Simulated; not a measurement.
Output of an unnamed-code run (abridged):

```
WARN dft: RAYON_NUM_THREADS=1 ignored (pool sized by the plan → 1); use --threads N
Pseudopotentials: kind: paw
Pseudopotential: Mg, paw, valence charge 10
Pseudopotential: O, paw, valence charge 6
Pseudopotential: H, paw, valence charge 1
Pseudopotential: F, paw, valence charge 7
Crystal: 16 atoms, lattice volume = 145.527 Å³
Basis set: ecut = 420.4159175005146 eV, 2845 PW (Γ), exchange–correlation on 144×48×64 points (8 copies of the dense FFT grid, shifted against one another)
Bands: 64, of which v1, the nominal top of the filled ones, is band 48 counted from 1 (47 counted from 0)
Symmetry: 1 space group operations
Space group: P1 (ITA 1), of the structure as read, at distance tolerance 5.3e-5 Å
k-points: 28 of 48 (time reversal used)
PAW frozen core: Mg, regenerated for the run's functional, and the local potential with it
PAW frozen core: O, regenerated for the run's functional, and the local potential with it
PAW frozen core: F, regenerated for the run's functional, and the local potential with it
Initial density: superposition of atomic densities (neutral atoms: chi_scale 0, normalization atom), corrected by the library's trained network
Initial wavefunctions: pseudopotential atomic-orbital guess
Eigensolver: davidson
Functional: x = pbesol(κ = 0.804, μ = 0.12345679012345678), c = pbesol(β = 0.046)
SCF iter   1: F=—  HF=-13173.569507 eV  |F-HF|=—  |Δ(HF+E_count)|=         —  Δρ=1.31e-2  dr2=1.68e-1  ethr=1.77e-3  ⟨swp⟩=6.4  Hψ=7636  notcnv=0  defer=16
all-band conjugate gradients solve this SCF's bands
preconditioner: auto → Resta (q_TF=auto, 2.546 Å⁻¹)
SCF iter   2: F=—  HF=-13173.517152 eV  |F-HF|=—  |Δ(HF+E_count)|=   5.24e-2  S|Δr|=    0.00e0  Δρ=2.63e-3  dr2=4.33e-3  ethr=1.75e-4  ⟨swp⟩=2.1  Hψ=2902  notcnv=0  defer=23
SCF iter   3: F=—  HF=-13173.516234 eV  |F-HF|=—  |Δ(HF+E_count)|=   9.18e-4  S|Δr|=    0.00e0  Δρ=1.20e-3  dr2=1.34e-3  ethr=4.51e-6  ⟨swp⟩=2.3  Hψ=2681  notcnv=0  defer=23
SCF iter   4: F=—  HF=-13173.516202 eV  |F-HF|=—  |Δ(HF+E_count)|=   3.18e-5  S|Δr|=    0.00e0  Δρ=6.69e-4  dr2=4.19e-4  ethr=1.40e-6  ⟨swp⟩=2.0  Hψ=2028  notcnv=0  defer=23
SCF iter   5: F=—  HF=-13173.516147 eV  |F-HF|=—  |Δ(HF+E_count)|=   5.50e-5  S|Δr|=    0.00e0  Δρ=1.44e-4  dr2=2.03e-5  ethr=4.36e-7  ⟨swp⟩=2.4  Hψ=2466  notcnv=0  defer=23
SCF iter   6: F=—  HF=-13173.516157 eV  |F-HF|=—  |Δ(HF+E_count)|=   1.03e-5  S|Δr|=    0.00e0  Δρ=3.29e-5  dr2=1.38e-6  ethr=2.11e-8  ⟨swp⟩=2.0  Hψ=2210  notcnv=0  defer=23
SCF iter   7: F=—  HF=-13173.516158 eV  |F-HF|=—  |Δ(HF+E_count)|=   1.05e-6  S|Δr|=    0.00e0  Δρ=1.76e-5  dr2=3.10e-7  ethr=1.43e-9  ⟨swp⟩=2.1  Hψ=2843  notcnv=0  defer=23
SCF iter   8: F=-13173.516158 eV  HF=-13173.516158 eV  |F-HF|=1.10e-8  |Δ(HF+E_count)|=   2.40e-8  S|Δr|=    0.00e0  Δρ=3.64e-6  dr2=1.16e-8  ethr=1.04e-10  ⟨swp⟩=11.1  Hψ=8944  notcnv=0
SCF 1 converged in 8 iterations: F = -13173.516158 eV  dr2 = 1.16e-8
SCF converged after 8 iterations
Stability not checked (fill_not_monotonic)
Free energy (F): -13173.516158 eV
Harris-Foulkes:  -13173.516158 eV  (|F-HF|=1.10e-8)
Internal energy: -13173.516158 eV  (E = F + TS)
E sigma→0 (E₀):  -13173.516158 eV
Fermi energy:    6.316227 eV
Step filling:    the computed levels leave a gap of 4.3708 eV = 21.9 smearing widths
--- Per-component energies (eV) ---
  E_band       = -1607.895878
  E_kinetic    = 1899.253443
  E_local      = -10341.483499  (includes V_loc(G=0)·N_el)
  E_nonlocal   = 878.558876
  E_hartree    = 3726.807523
  E_xc         = -761.256065
  E_vxc        = -981.386286  (∫ρ·V_xc dr)
  E_paw        = -2512.928243  (= ΣΔE_a)
  E_vpaw       = -516.465400  (= ΣTr[D̂ρ^β])
  E_aug_tail   = 0.013652  (compensation charges beyond the density's cutoff)
  E_ewald      = -6063.028218
  E_core_change = 0.546371  (= ΣΔE_core)
  E_smearing   = 0.000000  (= −TS)
  E_closure    = 0.000000  (closes the sum)
  Σ components = -13173.516158   (vs F -13173.516158, Δ=0.00e0)
--- Forces (eV/Å), atoms counted from 1 ---
  atom   1  Mg     0.56480661    -0.18163433    -0.36909695
  atom   2  Mg     0.47579937     0.17463373    -0.20935973
  atom   3  Mg    -0.15087150     0.27414404     0.18711302
  atom   4  Mg    -0.12603767    -0.03116124    -0.36405450
  atom   5  O     -0.42236132    -0.30560730    -0.22876212
  atom   6  O      0.04702799     0.14374104     0.92225325
  atom   7  O      0.31350697    -0.00111054    -1.54428050
  atom   8  O      1.11021066    -0.00178910     1.46384281
  atom   9  H     -0.34535836    -0.00023761     2.04151345
  atom  10  H     -0.86988568    -0.11237802    -1.28485810
  atom  11  H      0.30405352     0.09269841     0.23167369
  atom  12  H      0.05800051    -0.00524370    -0.60642640
  atom  13  F     -0.35140050     0.03339087    -0.11889536
  atom  14  F     -0.54419979     0.01553522     0.49825097
  atom  15  F      0.35939030    -0.08068687    -0.37834677
  atom  16  F     -0.42268215    -0.01429559    -0.24056601
  max |Σ_I F_I| component: 1.04e-6 eV/Å
--- Stress (GPa, compression-positive) ---
        0.120014      -0.266801      -1.259034
       -0.266801       1.140358      -0.131629
       -1.259034      -0.131629       0.071927
  P = ⅓ Tr σ = 0.4441 GPa (4.441 kbar)
  The stress holds the Pulay correction. Without it, at fixed plane waves, as pw.x and ABINIT print it: P = -0.3137 GPa
--- Band table (eV; the first three rows and the last of 28) ---
  k-point 0: bands = ["-68.3396", "-68.2600", "-68.0532", "-67.9027", "-35.3054", "-35.2902", "-35.2724", "-35.2277", "-35.2147", "-35.1873", "-35.0184", "-35.0093", "-34.9818", "-34.8702", "-34.8595", "-34.8332", "-18.3343", "-18.2955", "-17.9439", [...]
  k-point 1: bands = ["-68.3396", "-68.2600", "-68.0532", "-67.9027", "-35.3054", "-35.2903", "-35.2724", "-35.2277", "-35.2147", "-35.1873", "-35.0184", "-35.0093", "-34.9818", "-34.8702", "-34.8596", "-34.8332", "-18.2839", "-18.2490", "-17.9872", [...]
  k-point 2: bands = ["-68.3396", "-68.2600", "-68.0532", "-67.9027", "-35.3054", "-35.2903", "-35.2724", "-35.2277", "-35.2148", "-35.1873", "-35.0184", "-35.0094", "-34.9818", "-34.8702", "-34.8597", "-34.8332", "-18.2084", "-18.1830", "-18.0557", [...]
  k-point 27: bands = ["-68.3375", "-68.2579", "-68.0511", "-67.9006", "-35.3107", "-35.2996", "-35.2842", "-35.2260", "-35.2233", "-35.2097", "-35.0216", "-35.0111", "-35.0050", "-34.8742", "-34.8661", "-34.8519", "-18.0741", "-18.0506", [...]
```

The structure:

```xyz
16
Lattice="10.1299 0.0000 0.0000 0.0000 3.0723 0.0000 0.0000 0.0000 4.6760" Properties=species:S:1:pos:R:3 pbc="T T T"
Mg     1.2902     2.3251     2.4064
Mg     3.7015     0.7537     0.0570
Mg     6.3740     2.2687     4.6316
Mg     8.7963     0.7790     2.3234
O      4.5962     2.3441     3.6563
O      0.4731     0.7564     1.3085
O      9.6460     2.3171     3.3361
O      5.5100     0.7564     1.0070
H      9.3888     2.2947     4.2378
H      5.8606     0.7862     1.9565
H      4.3145     2.2734     2.7187
H      0.7373     0.7817     0.3848
F      2.1202     0.7760     3.5034
F      2.9980     2.2894     1.1245
F      7.1472     0.7686     3.5585
F      8.0853     2.3079     1.1977
```

Problem. Write an input that gives this output.

Solution. Other spellings and defaults could give the same log, and not every line can be read from it. The input that was run (DFT, PBEsol, plane waves, default PAW files made with PBE):

Input for the unnamed code:
```yaml
# MgHOF
crystal:
  lattice:
    - [10.12990000, 0.00000000, 0.00000000]
    - [0.00000000, 3.07230000, 0.00000000]
    - [0.00000000, 0.00000000, 4.67600000]
  atoms:
    - { symbol: Mg, position: [0.12736200, 0.75680700, 0.51463200] }
    - { symbol: Mg, position: [0.36540100, 0.24530700, 0.01218600] }
    - { symbol: Mg, position: [0.62922800, 0.73842800, 0.99050100] }
    - { symbol: Mg, position: [0.86834800, 0.25355700, 0.49686700] }
    - { symbol: O, position: [0.45372900, 0.76298900, 0.78193100] }
    - { symbol: O, position: [0.04670800, 0.24621300, 0.27983100] }
    - { symbol: O, position: [0.95223300, 0.75420500, 0.71345300] }
    - { symbol: O, position: [0.54393700, 0.24619600, 0.21534800] }
    - { symbol: H, position: [0.92684300, 0.74688600, 0.90628400] }
    - { symbol: H, position: [0.57854500, 0.25591200, 0.41840400] }
    - { symbol: H, position: [0.42591400, 0.73996100, 0.58142200] }
    - { symbol: H, position: [0.07278700, 0.25442300, 0.08229000] }
    - { symbol: F, position: [0.20929900, 0.25257500, 0.74922400] }
    - { symbol: F, position: [0.29595400, 0.74518900, 0.24049000] }
    - { symbol: F, position: [0.70555200, 0.25017000, 0.76100400] }
    - { symbol: F, position: [0.79816000, 0.75118300, 0.25613200] }
basis:
  ecutwfc: 30.9 Ry
kpoints:
  mp_grid: { grid: [2, 6, 4] }
hamiltonian:
  xc: pbesol
  pseudopotentials: { kind: paw }
scf:
  occupations: { method: cold, width: 0.0147 Ry }
output:
  forces: true
  eigenvalues: true
  stress: true
```

The starting cell comes from a database of published, mostly measured structures (it also holds non-ambient and calculated ones), without a prior relaxation at this level. Its atoms were displaced at random from the sites of space group no. 62. Forces in this geometry exceed 1 eV/Å. The unnamed code's pressure includes its estimate of the finite-basis (Pulay) stress. Without the estimate this run gives -0.31 GPa.

The unnamed code is a program for electronic structure.
